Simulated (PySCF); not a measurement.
Gas-phase reaction: SiH₃F + 4 SiF₃ ⇌ 3 HF + 5 SiF₂

Energies from PySCF, thermal terms from the rigid-rotor harmonic-oscillator model, ideal gas at 1 bar. 'Table' is the NASA 1993 thermochemical table (part measured, part estimated). After a fit of one offset per element over all species, the range-separated, M06-2X, PBE0/def2-QZVP and CCSD(T)/def2-TZVPP enthalpies, where run, lie to one side of the table for SiH₃F (+16 kJ/mol), SiF₃ (+99 kJ/mol), SiF₂ (-43 kJ/mol): a fault of the table's entry, another state or a shared error of the levels is possible; this was not checked at source. † marks an energy on the PBE0/def2-TZVP geometry and frequencies. Open shells (unrestricted): SiF₃ (multiplicity 2); the rest are closed-shell singlets. For this reaction the table lies outside the span of B3LYP, CCSD(T), M06-2X, MP2, PBE0, r2SCAN, ωB97M-V, ωB97X-V in their largest bases here; which side is off was not settled. The table's entry may be an old estimate for SiH₃F, SiF₃, SiF₂ (not checked at source).

BLYP/def2-TZVP† gives ΔH°(298 K) = 309.5 kJ.

Problem. What does LDA/def2-TZVP† give, and where does the table lie?

Solution. LDA/def2-TZVP†: 414.8 kJ. Table: 961.0 kJ.
